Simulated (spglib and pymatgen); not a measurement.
An unreduced description of a crystal follows.

```xyz
34
Lattice="3.9076 0.0000 11.9015 -13.8299 -8.8055 11.9015 -8.8687 -8.8055 0.0000" Properties=species:S:1:pos:R:3 pbc="T T T"
Ba    -6.6094    -7.0817     4.8521
Ba   -17.7199   -13.7351    12.8000
Ba    -4.3300    -4.6549    10.6577
Ba    -7.2231    -7.3564    18.8960
Ba    -1.8494    -2.9537     4.7069
Ba    -9.0900    -9.3324    10.8029
Ba   -11.3318   -11.4844    18.7508
Ba   -13.6112    -9.0576    12.9452
Fe   -14.5308   -12.9585    20.4063
Fe   -10.2109   -10.4084    14.7768
Fe    -7.7303    -6.0057     8.8261
Fe    -8.3716    -8.5557    15.0982
Fe   -12.0502   -12.2611    14.4555
Fe    -5.8910    -7.8583     9.1474
Se   -12.4032    -8.4465     9.9174
Se    -5.1297    -4.0447     3.9107
Se   -10.3309    -7.9667    13.7414
Se   -11.1515   -11.3515    12.4251
Se   -14.4067   -12.8493    13.6855
Se    -9.2703    -9.4653    17.1286
Se    -5.2809    -5.9238     7.7478
Se   -14.1670   -10.2120     9.8722
Se   -10.1624   -10.6048     7.7799
Se   -19.0484   -14.8930     9.9043
Se    -3.7742    -5.8093    13.7307
Se   -13.6321   -13.8681    18.3759
Se    -3.0574    -3.5648     7.7347
Se   -16.6476   -15.0075    15.8230
Se    -7.8503    -8.4474     7.7906
Se     1.1072    -1.6848    13.6986
Se    -6.7897    -6.9487    11.1778
Se    -6.0151    -7.9675    15.8682
Se   -12.6603   -10.3265    15.8551
Se   -16.4790   -12.3694     9.8615
```

### Question
Determine the space group and list the independent atoms.

### Answer
Monoclinic, point group 2/m, Pearson symbol mP34; the primitive cell holds 34 atoms. Sites, in one of the equivalent choices of origin:

Space group P2₁/c (No. 14); a = 8.869 Å, b = 8.805 Å, c = 12.894 Å, α = 90.00°, β = 112.63°, γ = 90.00°

```
atom  site  symmetry       x       y       z
----  ----  --------  ------  ------  ------
Ba      4e         1  0.5604  0.1222  0.3339
Ba      4e         1  0.0305  0.6534  0.3461
Fe      2b        -1  0.5000  0.5000  0.5000
Fe      4e         1  0.2775  0.2896  0.4730
Se      4e         1  0.1766  0.0223  0.4121
Se      4e         1  0.0244  0.7228  0.0917
Se      4e         1  0.5622  0.2773  0.0870
Se      4e         1  0.2834  0.3929  0.3024
Se      4e         1  0.2745  0.9907  0.0906
```

The structure is the DFT-relaxed one (GGA, GGA+U or r2SCAN) of Materials Project entry mp-1195255. Analysis: spglib and pymatgen, 0.01 Å.
